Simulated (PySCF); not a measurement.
Gas-phase reaction: C4H8 (isobutene) + 2 H ⇌ C4H10 (n-butane)

Method: PySCF energies (xtb for GFN2) plus ideal-gas RRHO corrections (1 bar). The comparison is the NASA 1993 polynomial table, which mixes measured and estimated data. † marks an energy on the PBE0/def2-TZVP geometry and frequencies; other levels use their own. CCSD(T) freezes the core. Open shells (unrestricted): H (multiplicity 2); the rest are closed-shell singlets. GFN2 has no spin-polarisation term. CCSD(T) isn't extrapolated to the basis-set limit.

GFN2-xTB gives ΔH°(298 K) = -641.6 kJ.

Task: What does CCSD(T)/def2-SVP† give, and where does the table lie?

Result: CCSD(T)/def2-SVP†: -531.4 kJ. Table: -544.7 kJ.
